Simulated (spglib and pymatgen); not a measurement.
Simulated powder pattern, Fe Kα, λ = 1.93735 Å (kinematic, ideal powder, no thermal factors, no anomalous dispersion; the 14 strongest lines at most, above 1 %, up to 2θ = 90°):

| 2θ (°) | I/Imax (%) |
|---|---|
| 39.19 | 38 |
| 39.22 | 21 |
| 42.13 | 50 |
| 44.72 | 100 |
| 44.75 | 48 |
| 58.89 | 18 |
| 58.91 | 10 |
| 71.00 | 13 |
| 71.06 | 26 |
| 78.83 | 28 |
| 78.85 | 14 |
| 86.15 | 14 |
| 86.20 | 27 |
| 87.95 | 16 |

Q: Pick the candidate that matches the pattern.
(A) InGa2N3, Cmc2₁ (No. 36), a = 10.0087 Å, b = 5.7730 Å, c = 5.3903 Å, α = β = γ = 90.00°
(B) Ca19In8N7, Fm-3m (No. 225), a = b = c = 14.7042 Å, α = β = γ = 90.00°
(C) AlIn2N3, Cmc2₁ (No. 36), a = 10.2962 Å, b = 5.9257 Å, c = 5.5000 Å, α = β = γ = 90.00°
(D) AlGa3N4, P-43m (No. 215), a = b = c = 4.4717 Å, α = β = γ = 90.00°

A: A, InGa2N3, Cmc2₁ (No. 36), a = 10.0087 Å, b = 5.7730 Å, c = 5.3903 Å, α = β = γ = 90.00°

Other candidates: Ca19In8N7, DFT-relaxed, Materials Project mp-642331; AlGa3N4, DFT-relaxed, Materials Project mp-1019508; AlIn2N3, DFT-relaxed, Materials Project mp-1245824.

Coordinates from mp-1246567 of the Materials Project (computed, not measured). Analysis: spglib and pymatgen, 0.01 Å.
